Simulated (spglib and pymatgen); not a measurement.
```cif
data_Br36Cs12Hg12
_chemical_formula_sum 'Cs12 Hg12 Br36'
_space_group_name_H-M_alt 'C2/c'
_space_group_IT_number 15
_space_group_name_Hall '-C 2yc'
_cell_length_a 23.93494
_cell_length_b 8.08011
_cell_length_c 14.50937
_cell_angle_alpha 90.000
_cell_angle_beta 125.323
_cell_angle_gamma 90.000
loop_
_space_group_symop_operation_xyz
  'x, y, z'
  '-x, -y, -z'
  '-x, y, -z+1/2'
  'x, -y, z+1/2'
  'x+1/2, y+1/2, z'
  '-x+1/2, -y+1/2, -z'
  '-x+1/2, y+1/2, -z+1/2'
  'x+1/2, -y+1/2, z+1/2'
loop_
_atom_site_label
_atom_site_type_symbol
_atom_site_symmetry_multiplicity
_atom_site_Wyckoff_symbol
_atom_site_fract_x
_atom_site_fract_y
_atom_site_fract_z
_atom_site_occupancy
Cs1 Cs 4 c 0.25000 0.25000 0.00000 1
Cs2 Cs 8 f 0.08890 0.27300 0.18050 1
Hg1 Hg 4 e 0.00000 0.24950 0.75000 1
Hg2 Hg 8 f 0.16390 0.74120 0.07760 1
Br1 Br 8 f 0.40980 0.30000 0.28550 1
Br2 Br 8 f 0.08470 0.02230 0.45930 1
Br3 Br 8 f 0.25550 0.06710 0.24780 1
Br4 Br 4 d 0.25000 0.25000 0.50000 1
Br5 Br 8 f 0.42370 0.01680 0.06730 1
```

Task: With the formal charges Cs +1, Hg +2, Br -1, give the electrostatic site potentials and the Ewald energy per formula unit.

Result: Ewald energy -31.27 eV per CsHgBr3 (-3017 kJ/mol). Potentials: Cs (4c) -6.89 V, Cs (8f) -6.72 V, Hg (4e) -15.63 V, Hg (8f) -15.59 V, Br (8f at 0.410, 0.300, 0.286) 8.05 V, Br (8f at 0.085, 0.022, 0.459) 7.87 V, Br (8f at 0.255, 0.067, 0.248) 8.00 V, Br (4d) 8.57 V, Br (8f at 0.424, 0.017, 0.067) 8.62 V (zero of potential: the cell average). This is the point-charge term alone, without repulsion, polarisation or covalency.

Coordinates from mp-1194175 of the Materials Project (computed, not measured). Analysis: spglib and pymatgen, 0.01 Å.
